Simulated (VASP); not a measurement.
# TiSeO with TPSS + D4: from relaxation to properties

Wanted: the relaxed cell of TiSeO and its properties. The steps: rough relaxation of the start cell, relaxing cell and atoms (TPSS + D4), density, ELF and potential (TPSS + D4), band structure (TPSS + D4), total and projected DOS (TPSS + D4) and band structure (TPSS + D4 + SOC). The cell is invented: it takes the structure of a Materials Project entry for TiSeS (space group 156 there), with some of its atoms replaced by other elements, volume scaled by an estimate. It may not be a known or stable phase. Left out of this account: 3 further runs (self-consistent run: a volume scan without its fit; self-consistent run: a spoilt try).

Calculated with VASP 6.6.1; TPSS with D4, no spin polarisation; plane waves and PAW (Se, Ti_sv, O), in the first sound run; inputs show where later runs differ.

Most raw output is cut from this account.

### 1. Starting point

Before any relaxation, the start is as follows. The structure is trigonal, space group P3m1 (No. 156). Conventional cell: a = 3.118 Å, b = 3.118 Å, c = 5.526 Å, α = 90.00°, β = 90.00°, γ = 120.00°. Nearest to Se lie 3 Ti at 2.29 Å. Nearest to Ti lie 3 O at 2.16 Å and 3 Se at 2.29 Å. Nearest to O lie 3 Ti at 2.16 Å. It derives from TiSeS. it takes the structure of a Materials Project entry for TiSeS (space group 156 there), with some of its atoms replaced by other elements, volume scaled by an estimate. Farther neighbours and most contacts between anions are not listed.

As a file:

```
Se Ti O
1.0
     3.11831    0.00000    0.00000
    -1.55915    2.70053    0.00000
     0.00000    0.00000    5.52625
Se Ti O
1 1 1
Direct
  0.00000 0.00000 0.24321
  0.66667 0.33333 0.98598
  0.33333 0.66667 0.77081
```

### 2. Rough relaxation of the start cell

The start is only an estimate, so a cheap relaxation brings it near a minimum before any careful run. TPSS is an older meta-GGA. A dispersion term adds the long-range attraction that semilocal functionals lack. D4 lets the coefficients depend on atomic charges too.

Input file INCAR:

```
SYSTEM = TiSeO
PREC = Normal
ENCUT = 520
EDIFF = 1E-05
NELM = 60
ISMEAR = 0
SIGMA = 0.05
LREAL = .FALSE.
ALGO = Normal
METAGGA = TPSS
IVDW = 13
LASPH = .TRUE.
NBANDS = 18
LORBIT = 11
LWAVE = .FALSE.
LCHARG = .FALSE.
IBRION = 2
NSW = 40
ISIF = 3
EDIFFG = -0.04
```

Input file POSCAR:

```
TiSeO
1.0
    3.1183080000      0.0000000000      0.0000000000
   -1.5591540000      2.7005340000      0.0000000000
    0.0000000000      0.0000000000      5.5262520000
Se Ti O
1 1 1
Direct
    0.0000000000      0.0000000000      0.2432106800
    0.6666666700      0.3333333300      0.9859768000
    0.3333333300      0.6666666700      0.7708135100
```

Input file KPOINTS:

```
Automatic mesh
0
Gamma
6 6 3
0 0 0
```

PAW data sets: Se, Ti_sv and O (PBE family, release 64).

On the command line:

```
> mpirun -np 1 vasp_std
```

Wall time 6.8 min (1 MPI rank of AMD EPYC 9R14 (Zen 4), shared host); peak memory 0.12 GiB.

This run has no spin polarisation, although Ti can carry a moment. The gap is read on the k-mesh alone, so it is an upper bound where the band edges lie off the mesh. The gap is under twice the smearing width, so the edge states are partly filled and the run can't tell a small gap from a semimetal. This relaxation is a rough one on cheap settings, only to bring the start near its minimum. The PAW data sets were made with PBE, which is usual practice but a small mismatch for other functionals. The run keeps the 6 symmetry operations of its start, so it cannot find a distortion of lower symmetry.

The steps of the relaxation:

| step | energy less that of the first step (eV) | largest force (eV/Å) | pressure (GPa) | volume (Å³) |
| --- | --- | --- | --- | --- |
| 1 | 0.0000 | 8.3553 | 13.09 | 46.54 |
| 2 | -0.8265 | 2.6835 | -17.47 | 55.58 |
| 3 | -1.4381 | 1.8843 | -10.58 | 51.31 |
| 4 | -1.5978 | 1.0441 | 8.08 | 45.34 |
| 5 | -1.6781 | 0.4576 | 0.04 | 47.40 |
| 6 | -1.7056 | 0.2224 | 0.81 | 47.26 |
| 7 | -1.7061 | 0.3008 | 0.90 | 47.24 |
| 8 | -1.7107 | 0.1246 | -1.25 | 47.73 |
| 9 | -1.7107 | 0.1490 | -0.74 | 47.66 |
| 10 | -1.7123 | 0.0697 | 0.19 | 47.38 |
| 11 | -1.7123 | 0.0553 | -0.02 | 47.41 |
| 12 | -1.7123 | 0.0603 | -0.13 | 47.40 |
| 13 | -1.7123 | 0.0660 | -0.13 | 47.39 |
| 14 | -1.7128 | 0.0651 | 0.06 | 47.27 |
| 15 | -1.7135 | 0.0935 | 0.26 | 47.05 |
| 16 | -1.7134 | 0.1533 | 0.59 | 46.61 |
| 17 | -1.7136 | 0.1212 | 0.33 | 46.85 |
| 18 | -1.7140 | 0.0907 | 0.16 | 46.84 |
| 19 | -1.7143 | 0.0048 | -0.28 | 46.81 |

| conventional cell, symmetrised | before | after | change |
| --- | --- | --- | --- |
| a (Å) | 3.118 | 3.224 | +3.4 % |
| b (Å) | 3.118 | 3.224 | +3.4 % |
| c (Å) | 5.526 | 5.201 | -5.9 % |
| volume (Å³/atom) | 15.51 | 15.60 | +0.6 % |

The atoms that moved most (Å, as changes of fractional coordinates times the final cell):

| atom | dx | dy | dz | length |
| --- | --- | --- | --- | --- |
| Ti2 | 0.000 | 0.000 | -0.283 | 0.283 |
| O3 | 0.000 | 0.000 | 0.149 | 0.149 |
| Se1 | 0.000 | 0.000 | 0.133 | 0.133 |

The relaxed structure:

```cif
data_structure
_symmetry_space_group_name_H-M 'P 1'
_symmetry_Int_Tables_number 1
_cell_length_a 3.2235
_cell_length_b 3.2235
_cell_length_c 5.2013
_cell_angle_alpha 90.000
_cell_angle_beta 90.000
_cell_angle_gamma 120.000
_cell_volume 46.81
loop_
_atom_site_label
_atom_site_type_symbol
_atom_site_fract_x
_atom_site_fract_y
_atom_site_fract_z
_atom_site_occupancy
Se1 Se 0.00000 0.00000 0.26883 1
Ti2 Ti 0.66667 0.33333 0.93165 1
O3 O 0.33333 0.66667 0.79952 1
```

A gap read on the k-mesh alone can miss the band edges.

This step gave:

- electrons: 24
- bands: 18
- irreducible k-points: 17
- symmetry operations: 6
- free energy (TOTEN): -40.81 eV
- energy at zero smearing: -40.81 eV
- Fermi energy: 6.469 eV
- pressure: -0.2830 GPa
- metallic: no
- valence top at k: 0, 0, 0
- conduction bottom at k: 0.3333, 0.3333, 0
- least direct gap at k: 0, 0, 0
- SCF cycles over all ionic steps: 188
- gap on the k-mesh: 0.06780 eV
- least direct gap on the k-mesh: 0.5877 eV

It ends with a largest force of 0.005 eV/Å and a pressure of -0.28 GPa.

### 3. Relaxing cell and atoms (TPSS + D4)

Properties are meant for the cell that this level of theory prefers, so cell and atoms are relaxed first (ISIF = 3) until forces and stress are small; EDIFFG sets the threshold.

Input file INCAR:

```
SYSTEM = TiSeO
PREC = Accurate
ENCUT = 520
EDIFF = 1E-06
NELM = 100
ISMEAR = 0
SIGMA = 0.05
LREAL = .FALSE.
ALGO = Normal
METAGGA = TPSS
IVDW = 13
LASPH = .TRUE.
NBANDS = 18
LORBIT = 11
LWAVE = .FALSE.
LCHARG = .FALSE.
IBRION = 2
NSW = 60
ISIF = 3
EDIFFG = -0.01
```

Input file POSCAR:

```
TiSeO
1.0
    3.2235086117      0.0000000000      0.0000000000
   -1.6117543059      2.7916404075      0.0000000000
    0.0000000000      0.0000000000      5.2013375643
Se Ti O
1 1 1
Direct
    0.0000000000      0.0000000000      0.2688313821
    0.6666666700      0.3333333300      0.9316499831
    0.3333333300      0.6666666700      0.7995196248
```

Input file KPOINTS:

```
Automatic mesh
0
Gamma
8 8 5
0 0 0
```

On the command line:

```
> mpirun -np 1 vasp_std
```

Run time: 8.4 min. Hardware: 1 MPI rank; peak memory 0.17 GiB.

Step by step:

| step | energy less that of the first step (eV) | largest force (eV/Å) | pressure (GPa) | volume (Å³) |
| --- | --- | --- | --- | --- |
| 1 | 0.0000 | 0.0916 | -0.28 | 46.81 |
| 2 | -0.0005 | 0.0590 | 0.25 | 46.62 |
| 3 | -0.0005 | 0.0534 | 0.25 | 46.64 |
| 4 | -0.0006 | 0.0356 | -0.10 | 46.70 |
| 5 | -0.0007 | 0.0247 | -0.01 | 46.68 |
| 6 | -0.0007 | 0.0103 | -0.02 | 46.68 |
| 7 | -0.0007 | 0.0025 | -0.01 | 46.68 |

| conventional cell, symmetrised | before | after | change |
| --- | --- | --- | --- |
| a (Å) | 3.224 | 3.217 | -0.2 % |
| b (Å) | 3.224 | 3.217 | -0.2 % |
| c (Å) | 5.201 | 5.207 | +0.1 % |
| volume (Å³/atom) | 15.60 | 15.56 | -0.3 % |

Final coordinates:

```xyz
3
Lattice="3.2172 0.0000 0.0000 -1.6086 2.7862 0.0000 0.0000 0.0000 5.2075" Properties=species:S:1:pos:R:3 pbc="T T T"
Se    0.0000    0.0000    1.4009
Ti    1.6086    0.9287    4.8568
O     0.0000    1.8575    4.1572
```

Numbers from this step:

* irreducible k-points: 40
* free energy (TOTEN): -40.82 eV
* energy at zero smearing: -40.82 eV
* Fermi energy: 6.505 eV
* pressure: -0.008469 GPa
* conduction bottom at k: 0.25, 0.25, 0.4
* SCF cycles over all ionic steps: 74
* gap on the k-mesh: 0.1208 eV
* least direct gap on the k-mesh: 0.5717 eV

It ends with a largest force of 0.002 eV/Å and a pressure of -0.01 GPa.

### 4. Density, ELF and potential (TPSS + D4)

The relaxed cell gets a fresh self-consistent run, on a basis set for its own volume, to fix the density and to check the remaining stress.

Edit INCAR of step 3 so:

```diff
@@ -15,6 +15,5 @@
 LWAVE = .FALSE.
-LCHARG = .FALSE.
-IBRION = 2
-NSW = 60
-ISIF = 3
-EDIFFG = -0.01
+LCHARG = .TRUE.
+ISIF = 2
+LELF = .TRUE.
+LVHAR = .TRUE.
```

Input file POSCAR:

```
TiSeO
1.0
    3.2172426296      0.0000000000      0.0000000000
   -1.6086213148      2.7862139075      0.0000000000
    0.0000000000      0.0000000000      5.2074743019
Se Ti O
1 1 1
Direct
    0.0000000000      0.0000000000      0.2690261400
    0.6666666700      0.3333333300      0.9326561047
    0.3333333300      0.6666666700      0.7983187453
```

KPOINTS is that of step 3.

On the command line:

```
> mpirun -np 1 vasp_std
```

The job ended after 3 min (1 MPI rank; peak memory 0.16 GiB).

This step gave:

* SCF cycles: 28
* Fermi energy: 6.506 eV
* pressure: -0.1115 GPa
* gap on the k-mesh: 0.1209 eV
* least direct gap on the k-mesh: 0.5714 eV

Valence electrons inside each PAW sphere by angular momentum. Sphere charges, by row:

| atom | s (e) | p (e) | d (e) | tot (e) |
| --- | --- | --- | --- | --- |
| Se1 | 1.475 | 2.368 | 0.043 | 3.887 |
| Ti2 | 2.177 | 6.199 | 1.846 | 10.22 |
| O3 | 1.558 | 3.449 | 0 | 5.007 |

Electrostatic potential energy in the ac plane at fractional y = 0.000, with atoms of Se within 0.2 Å of it. With pseudopotentials it is smooth inside the atoms' cores, unlike the true potential.

Values in eV, 22 rows by 14 columns, each cell a mean:
```
  0   0  -1  -3  -4  -8 -13 -15 -13  -7  -4  -2  -1   0
  0   0  -1  -3  -4  -8 -13 -15 -13  -7  -4  -2  -1   0
  0   0  -1  -2  -4  -6 -10 -11  -9  -6  -3  -2  -1   0
  1   1   0  -1  -3  -4  -6  -6  -5  -4  -2  -1   0   1
  2   1   1   0  -1  -2  -4  -4  -3  -2  -1   0   1   1
  2   2   2   1   1   0  -1  -1  -1   0   1   2   2   2
  3   3   3   2   2   2   1   1   1   2   2   2   3   3
  3   3   3   3   3   3   3   2   3   3   3   3   3   3
  3   3   3   3   3   3   3   3   3   3   3   3   3   3
  2   2   3   3   3   3   3   3   3   3   3   3   3   2
  0   0   1   2   3   3   3   3   3   3   3   2   1   0
 -8  -6  -3  -1   1   3   3   3   3   2   1  -1  -4  -7
-33 -27 -16  -6  -1   2   3   3   3   1  -2  -7 -18 -29
-47 -47 -39 -20  -5   0   2   3   2  -1  -7 -23 -41 -47
-32 -41 -47 -34 -10  -1   1   2   1  -2 -14 -37 -47 -39
-16 -31 -47 -39 -13  -2   1   2   1  -3 -17 -41 -46 -28
-25 -37 -48 -37 -11  -2   1   2   1  -3 -16 -40 -48 -35
-46 -48 -44 -26  -7  -1   1   1   0  -2 -10 -29 -45 -47
-42 -38 -25 -11  -4  -1  -1   0  -1  -2  -4 -13 -28 -39
-17 -14  -8  -4  -3  -2  -2  -2  -2  -2  -3  -5  -9 -15
 -4  -3  -3  -2  -3  -4  -4  -5  -4  -3  -3  -2  -3  -4
 -1  -1  -1  -2  -4  -5  -8 -10  -8  -5  -3  -2  -1  -1
```
Columns run along a (3.2 Å; values clipped at the 3rd and 97th percentile), rows up along c (5.2 Å). Atoms in or near the plane, at fractional coordinates: Se at (0.00, 0.27).

Valence density in the ac plane at fractional y = 0.000, with atoms of Se within 0.2 Å of it. It is the smooth field of the valence electrons, not physical close to the nuclei.

Values in e/Å³, 22 rows by 14 columns, each cell a mean:
```
 0.15  0.16  0.16  0.17  0.22  0.32  0.42  0.46  0.40  0.29  0.21  0.17  0.16  0.15
 0.11  0.11  0.12  0.15  0.23  0.37  0.52  0.58  0.50  0.34  0.21  0.15  0.12  0.11
 0.08  0.08  0.10  0.14  0.24  0.41  0.57  0.63  0.55  0.37  0.22  0.14  0.10  0.08
 0.06  0.07  0.09  0.14  0.24  0.40  0.55  0.61  0.53  0.36  0.21  0.13  0.08  0.07
 0.05  0.05  0.07  0.12  0.20  0.34  0.45  0.50  0.44  0.30  0.18  0.11  0.07  0.05
 0.04  0.04  0.06  0.09  0.15  0.24  0.31  0.34  0.31  0.22  0.14  0.08  0.05  0.04
 0.03  0.04  0.05  0.06  0.10  0.15  0.19  0.21  0.19  0.14  0.09  0.06  0.04  0.04
 0.04  0.04  0.04  0.05  0.06  0.09  0.10  0.11  0.10  0.08  0.06  0.05  0.04  0.04
 0.06  0.06  0.05  0.05  0.05  0.05  0.06  0.06  0.06  0.05  0.05  0.05  0.06  0.06
 0.13  0.12  0.10  0.08  0.06  0.05  0.04  0.04  0.04  0.05  0.06  0.08  0.11  0.13
 0.28  0.25  0.20  0.15  0.10  0.06  0.04  0.04  0.05  0.07  0.10  0.16  0.21  0.26
 0.54  0.49  0.39  0.27  0.16  0.09  0.06  0.05  0.06  0.11  0.18  0.29  0.41  0.51
 0.83  0.78  0.65  0.45  0.27  0.14  0.09  0.07  0.09  0.16  0.30  0.48  0.67  0.80
 0.79  0.84  0.83  0.67  0.41  0.21  0.13  0.11  0.14  0.25  0.46  0.70  0.84  0.83
 0.30  0.52  0.77  0.77  0.52  0.28  0.17  0.14  0.18  0.32  0.58  0.79  0.75  0.47
-0.14  0.21  0.66  0.79  0.58  0.32  0.20  0.16  0.21  0.37  0.64  0.80  0.61  0.13
-0.03  0.29  0.70  0.80  0.59  0.33  0.21  0.18  0.22  0.38  0.64  0.81  0.65  0.21
 0.52  0.67  0.82  0.77  0.54  0.32  0.22  0.19  0.22  0.36  0.59  0.79  0.81  0.64
 0.82  0.83  0.78  0.63  0.44  0.28  0.21  0.19  0.22  0.31  0.47  0.66  0.79  0.83
 0.69  0.66  0.58  0.46  0.34  0.25  0.21  0.19  0.21  0.27  0.36  0.48  0.60  0.67
 0.45  0.43  0.38  0.32  0.27  0.24  0.23  0.23  0.23  0.25  0.28  0.33  0.39  0.43
 0.27  0.26  0.24  0.23  0.23  0.26  0.29  0.31  0.29  0.25  0.23  0.23  0.25  0.26
```
Columns run along a (3.2 Å), rows up along c (5.2 Å). Atoms in or near the plane, at fractional coordinates: Se at (0.00, 0.27).

ELF in the ac plane at fractional y = 0.000, with atoms of Se within 0.2 Å of it. It is the smooth field of the valence electrons, not physical close to the nuclei.

Ten even steps from '_' (0.02) to '@' (0.93):
```
==--::..____________________..::--
::::..________........________..::
..__________............__________
________......::::::::......______
________..::::--------::::..______
________..----========----..______
________..--==++++++++==--..______
________..::====++++====::..______
__________..::--====--::..________
______________..::::..____________
....____________________________..
**++==::..________________..::==++
%%%%%%**==..____________..==**%%%%
@@@@@@%%##++::________::++##%%@@@@
@@@@@@@@%%##==..____..==##%%@@@@@@
@@@@@@@@@@%%++::____::++%%@@@@@@@@
@@@@@@@@@@%%**--....--**%%@@@@@@@@
%%%%%%@@@@%%##--....--##%%@@@@%%%%
++**##%%@@%%##==....==##%%@@%%##**
==++##%%%%%%##==::::==##%%%%%%##++
==++##%%%%%%##==::::==##%%%%%%##++
**##%%%%%%%%##==::::==##%%%%%%%%##
%%%%%%%%%%%%**--::::--**%%%%%%%%%%
%%%%%%%%%%##==::....::==##%%%%%%%%
%%%%%%##**==::..____..::==**##%%%%
######**==::..________..::==**####
****++--..________________..--++**
```
Columns run along a (3.2 Å), rows up along c (5.2 Å). Atoms in or near the plane, at fractional coordinates: Se at (0.00, 0.27).

In this run the pressure is -0.11 GPa, small enough to go on.

### 5. Band structure (TPSS + D4)

Levels along the symmetry lines show where the bands peak and cross; KPOINTS_OPT computes them in the converged potential.

Edit INCAR of step 4 so:

```diff
@@ -12,8 +12,5 @@
 LASPH = .TRUE.
-NBANDS = 18
+NBANDS = 25
 LORBIT = 11
 LWAVE = .FALSE.
-LCHARG = .TRUE.
-ISIF = 2
-LELF = .TRUE.
-LVHAR = .TRUE.
+LCHARG = .FALSE.
```

POSCAR is that of step 4.

KPOINTS is that of step 4.

Input file KPOINTS_OPT:

```
Line mode
16
Line-mode
Reciprocal
  0.00000000   0.00000000   0.00000000 GAMMA
  0.50000000   0.00000000   0.00000000 M

  0.50000000   0.00000000   0.00000000 M
  0.33333333   0.33333333   0.00000000 K

  0.33333333   0.33333333   0.00000000 K
  0.00000000   0.00000000   0.00000000 GAMMA

  0.00000000   0.00000000   0.00000000 GAMMA
  0.00000000   0.00000000   0.50000000 A

  0.00000000   0.00000000   0.50000000 A
  0.50000000   0.00000000   0.50000000 L

  0.50000000   0.00000000   0.50000000 L
  0.33333333   0.33333333   0.50000000 H

  0.33333333   0.33333333   0.50000000 H
  0.00000000   0.00000000   0.50000000 A

  0.50000000   0.00000000   0.50000000 L
  0.50000000   0.00000000   0.00000000 M

  0.33333333   0.33333333   0.00000000 K
  0.33333333   0.33333333   0.50000000 H
```

On the command line:

```
> mpirun -np 1 vasp_std
```

The job ended after 7.4 min (1 MPI rank; peak memory 0.2 GiB).

Spin-orbit coupling is off here; it would split degenerate levels.

This step gave:

| Property | Result |
| --- | --- |
| SCF cycles | 29 |
| bands | 25 |
| Fermi energy | 6.505 eV |
| pressure | -0.04962 GPa |
| least gap on mesh and path | 0.08760 eV |
| least direct gap on mesh and path | 0.5715 eV |
| conduction bottom at k | 0.3333, 0.3333, 0 |

Electronic bands along the path, in eV, zero at the valence-band top; v1 is the highest filled band, c1 the lowest empty one:

| point | v4 | v3 | v2 | v1 | c1 | c2 | c3 | c4 |
| --- | --- | --- | --- | --- | --- | --- | --- | --- |
| Γ | -6.33 | -2.22 | 0.00 | 0.00 | 0.57 | 0.57 | 1.00 | 3.51 |
| 0.53 of the way | -5.92 | -3.69 | -2.35 | -1.27 | 0.32 | 1.18 | 1.44 | 2.75 |
| M | -5.56 | -5.05 | -3.29 | -1.72 | 0.56 | 0.99 | 1.08 | 2.77 |
| 0.53 of the way | -5.38 | -4.85 | -3.41 | -2.85 | 0.25 | 0.97 | 1.59 | 2.16 |
| K | -5.67 | -4.24 | -4.17 | -3.31 | 0.09 | 1.11 | 1.40 | 2.03 |
| 0.47 of the way | -5.63 | -4.09 | -2.43 | -2.03 | 0.27 | 1.02 | 1.73 | 2.65 |
| Γ | -6.33 | -2.22 | 0.00 | 0.00 | 0.57 | 0.57 | 1.00 | 3.51 |
| 0.53 of the way | -6.32 | -3.26 | -0.06 | -0.06 | 0.56 | 0.56 | 1.12 | 3.78 |
| A | -5.61 | -4.30 | -0.10 | -0.10 | 0.55 | 0.55 | 1.17 | 3.86 |
| 0.47 of the way | -5.43 | -3.26 | -2.83 | -1.22 | 0.27 | 1.30 | 1.47 | 2.52 |
| L | -5.62 | -4.20 | -2.89 | -1.69 | 0.52 | 0.71 | 1.16 | 2.82 |
| 0.53 of the way | -5.59 | -4.30 | -3.09 | -2.67 | 0.30 | 0.63 | 1.41 | 2.18 |
| H | -5.71 | -4.43 | -3.35 | -3.25 | 0.34 | 0.60 | 1.17 | 2.12 |
| 0.47 of the way | -5.51 | -3.66 | -2.78 | -2.03 | 0.33 | 0.88 | 1.58 | 2.43 |
| A | -5.61 | -4.30 | -0.10 | -0.10 | 0.55 | 0.55 | 1.17 | 3.86 |
| jump to L | -5.62 | -4.20 | -2.89 | -1.69 | 0.52 | 0.71 | 1.16 | 2.82 |
| 0.47 of the way | -5.61 | -4.55 | -3.05 | -1.70 | 0.54 | 0.84 | 1.12 | 2.81 |
| M | -5.56 | -5.05 | -3.29 | -1.72 | 0.56 | 0.99 | 1.08 | 2.77 |
| jump to K | -5.67 | -4.24 | -4.17 | -3.31 | 0.09 | 1.11 | 1.40 | 2.03 |
| 0.47 of the way | -5.86 | -4.31 | -3.72 | -3.33 | 0.20 | 0.87 | 1.30 | 2.07 |
| H | -5.71 | -4.43 | -3.35 | -3.25 | 0.34 | 0.60 | 1.17 | 2.12 |

Of the projections kept (Se, Ti, O), the largest for each band there; the rest of the weight can lie on other orbitals:

| point | v4 | v3 | v2 | v1 | c1 | c2 | c3 | c4 |
| --- | --- | --- | --- | --- | --- | --- | --- | --- |
| Γ | O 0.65 | Se 0.51 | Ti 0.82 | Ti 0.82 | Se 0.49 | Se 0.49 | Ti 0.81 | Ti 0.53 |
| M | Se 0.46 | O 0.76 | Se 0.63 | Se 0.63 | Ti 0.75 | Ti 0.95 | Ti 0.97 | Ti 0.79 |
| K | O 0.51 | Se 0.53 | O 0.47 | Se 0.66 | Ti 0.87 | Ti 0.92 | Ti 0.84 | Ti 0.92 |
| Γ | O 0.65 | Se 0.51 | Ti 0.82 | Ti 0.82 | Se 0.49 | Se 0.49 | Ti 0.81 | Ti 0.53 |
| A | O 0.72 | Se 0.79 | Ti 0.75 | Ti 0.75 | Ti 0.48 | Ti 0.48 | Ti 0.79 | Ti 0.61 |
| L | O 0.73 | O 0.62 | Se 0.58 | Se 0.61 | Ti 0.82 | Ti 0.91 | Ti 0.96 | Ti 0.78 |

The path lowers the gap by 0.03 eV against the mesh alone, so a band edge lies off the mesh.

### 6. Total and projected DOS (TPSS + D4)

A density of states needs more k-points than a total energy; ISMEAR = -5 takes tetrahedra, and LORBIT projects the states on the PAW spheres. The mesh is finer than in the run before.

Edit INCAR of step 5 so:

```diff
@@ -5,3 +5,3 @@
 NELM = 100
-ISMEAR = 0
+ISMEAR = -5
 SIGMA = 0.05
@@ -16 +16,2 @@
 LCHARG = .FALSE.
+NEDOS = 2001
```

POSCAR is that of step 5.

Input file KPOINTS:

```
Automatic mesh
0
Gamma
12 12 7
0 0 0
```

On the command line:

```
> mpirun -np 1 vasp_std
```

The job ended after 11 min (1 MPI rank; peak memory 0.24 GiB).

Numbers from this step:

```yaml
scf_cycles: 30
irreducible_k_points: 112
free_energy_toten: -40.83 eV
fermi_energy: 6.498 eV
pressure: -0.02212 GPa
gap_on_the_k_mesh: 0.08740 eV
least_direct_gap_on_the_k_mesh: 0.5738 eV
```

The density of states has structure finer than the step of the table below, so its rows give means over 1 eV, whole bins alone (the curve runs from -12.0 to 7.81 eV). Peaks (eV: height): total -5.6: 8.71, 0.3: 7.81, 1.0: 8.27, 3.0: 7.54; Ti d 0.3: 5.45, 1.0: 6.01, 2.1: 3.95, 3.0: 4.70; Se p -4.4: 0.830, -2.8: 1.11, 1.0: 0.759, 3.0: 0.911; O p -6.7: 1.99, -5.9: 2.86, -5.6: 4.52, 3.0: 0.639.

States under -12.0 eV and over 7.8 eV are left out. The density of states by energy, zero at the valence-band top; means over each step; values in states/eV/cell:

| energy (eV) | total | Ti d | Se p | O p |
| --- | --- | --- | --- | --- |
| -8 | 0 | 0 | 0 | 0 |
| -7 | 1.83 | 0.230 | 0.0964 | 0.766 |
| -6 | 3.98 | 0.534 | 0.230 | 1.87 |
| -5 | 0.780 | 0.0715 | 0.142 | 0.246 |
| -4 | 1.09 | 0.104 | 0.320 | 0.199 |
| -3 | 2.27 | 0.279 | 0.825 | 0.262 |
| -2 | 1.42 | 0.282 | 0.537 | 0.0956 |
| -1 | 0.588 | 0.225 | 0.181 | 0.0164 |
| 0 | 2.06 | 1.42 | 0.101 | 0.130 |
| 1 | 3.24 | 2.35 | 0.256 | 0.141 |
| 2 | 1.78 | 1.27 | 0.111 | 0.131 |
| 3 | 2.92 | 1.87 | 0.298 | 0.243 |
| 4 | 0.228 | 0.0990 | 0.0314 | 0.0258 |
| 5 | 0.181 | 0.0114 | 0.00654 | 0.0146 |
| 6 | 0.746 | 0.0442 | 0.0311 | 0.0386 |
| 7 | 1.17 | 0.0722 | 0.0591 | 0.0582 |

The gap on this mesh is 0.09 eV. In the top eV of the valence band the largest shares in the PAW spheres are Ti d 46 % and Se p 27 %. The rest lies in smaller channels or between the spheres.

(Part 1 of 2 ends here.)

[Lines on the potential files, build, host, timing and source positions are cut from VASP's logs without a mark.]

[Logs are printed without paths, hosts, clocks, repeated set-up lines and the standing remarks that a program may print on its own settings, such as how far it seeks lower states.]

[Hosts, paths, dates, database ids (printed as entryN), source tags and the programs' standing remarks are cut or masked in the printed files.]

[A measured line is paired with the nearest computed mode of its activity, which favours agreement.]

[In band tables of VASP the shares of atoms and orbitals are scaled to a sum of 1 inside the atoms' spheres.]
